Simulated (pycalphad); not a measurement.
An equivalent pycalphad script:

```python
from pycalphad import Database, equilibrium, calculate, variables as v
import numpy as np
db = Database('COST507.tdb')
comps = ['AL', 'SN', 'ZN', 'VA']
phases = ['BCT_A5', 'FCC_A1', 'HCP_ZN', 'LIQUID']
eq = equilibrium(db, comps, phases, {v.X('SN'): 0.0035, v.X('ZN'): 0.0048, v.T: np.arange(1100, 349, -20), v.P: 101325, v.N: 1}, output=['HM', 'SM'])
```

Computed with pycalphad from the COST 507 light-alloy database (1999), at 1 atm. The database dates from 1999; later assessments differ in places, in temperatures and in the compounds included. Phase fractions are per mole of atoms.

Results at three of the temperatures:

```
T = 1040.00 K, P = 101325 Pa, N = 1 mol of atoms
G = -46212 J/mol, H = 32320 J/mol, S = 75.51 J/(mol K)  (SER reference)
chemical potentials (J/mol): Al -45716, Sn -110622, Zn -101650
phase             fraction      x(Al)      x(Sn)      x(Zn)
LIQUID              1.0000     0.9917     0.0035     0.0048
```

```
T = 700.00 K, P = 101325 Pa, N = 1 mol of atoms
G = -25110 J/mol, H = 10953 J/mol, S = 51.52 J/(mol K)  (SER reference)
chemical potentials (J/mol): Al -24903, Sn -44958, Zn -53446
phase             fraction      x(Al)      x(Sn)      x(Zn)
FCC_A1              0.9966     0.9946   0.000674     0.0048
LIQUID              0.0034     0.1467     0.8383     0.0150
```

```
T = 580.00 K, P = 101325 Pa, N = 1 mol of atoms
G = -19246 J/mol, H = 7494 J/mol, S = 46.10 J/(mol K)  (SER reference)
chemical potentials (J/mol): Al -19092, Sn -33965, Zn -40374
phase             fraction      x(Al)      x(Sn)      x(Zn)
FCC_A1              0.9964     0.9951   0.000155     0.0048
LIQUID              0.0036     0.0474     0.9387     0.0139
```

Changes of the phase set, refined by bisection:

```tsv
T (°C)	phases above	phases below
656.2	liquid	fcc + liquid
225.8	fcc + liquid	bct (Sn) + fcc
```

FCC_A1 is fcc.
